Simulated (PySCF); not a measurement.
Gas-phase reaction: SnBr₂ + 2 SnH₄ → 3 SnH₂ + 2 HBr

Method: PySCF energies plus ideal-gas RRHO corrections (1 bar). † marks an energy on the PBE0/def2-TZVP geometry and frequencies; other levels use their own. CCSD(T) freezes the core. All species are closed-shell singlets. Sn: scalar-relativistic def2 core potential, no spin-orbit coupling. Br: all electrons, no relativistic terms. SnH₂: computed as isolated molecules; such fragments, hydroxides, amides, oligomers or adducts are transient or little studied in the gas. CCSD(T) isn't extrapolated to the basis-set limit.

CCSD(T)/def2-SVP† gives ΔH°(298 K) = 427 kJ.

Question: What do LDA/def2-TZVP†, PBE/def2-SVP, CCSD(T)/def2-TZVPP† give?

Answer: LDA/def2-TZVP†: 523 kJ; PBE/def2-SVP: 445 kJ; CCSD(T)/def2-TZVPP†: 451 kJ. For scale, ΔH°(298 K) is 427 kJ at this level, 460 kJ at ωB97M-V/def2-TZVP†, and runs from 279 to 523 kJ over the 18 levels computed.
